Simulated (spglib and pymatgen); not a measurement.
```yaml
crystal:
  lattice:
    - [3.78089, -4.28472, 0.00000]
    - [3.78089, 4.28472, 0.00000]
    - [-0.73535, 0.00000, 3.64774]
  atoms:
    - { symbol: Fe, position: [0.00000, 0.00000, 0.00000] }
    - { symbol: H, position: [0.60125, 0.22323, 0.84143] }
    - { symbol: H, position: [0.39875, 0.77677, 0.15857] }
    - { symbol: H, position: [0.77677, 0.39875, 0.15857] }
    - { symbol: H, position: [0.22323, 0.60125, 0.84143] }
    - { symbol: Cl, position: [0.23624, 0.23624, 0.57946] }
    - { symbol: Cl, position: [0.76376, 0.76376, 0.42054] }
    - { symbol: O, position: [0.24296, 0.75704, 0.00000] }
    - { symbol: O, position: [0.75704, 0.24296, 0.00000] }
```

### Question
Give it as an XYZ file.

### Answer

```xyz
9
Lattice="3.7809 -4.2847 0.0000 3.7809 4.2847 0.0000 -0.7354 0.0000 3.6477" Properties=species:S:1:pos:R:3 pbc="T T T"
Fe     0.0000     0.0000     0.0000
H      2.4985    -1.6197     3.0693
H      4.3279     1.6197     0.5784
H      4.3279    -1.6197     0.5784
H      2.4985     1.6197     3.0693
Cl     1.3603     0.0000     2.1137
Cl     5.4661     0.0000     1.5340
O      3.7809     2.2027     0.0000
O      3.7809    -2.2027     0.0000
```

The structure is the DFT-relaxed one (GGA, GGA+U or r2SCAN) of Materials Project entry mp-23880. By spglib and pymatgen, symprec 0.01 Å.
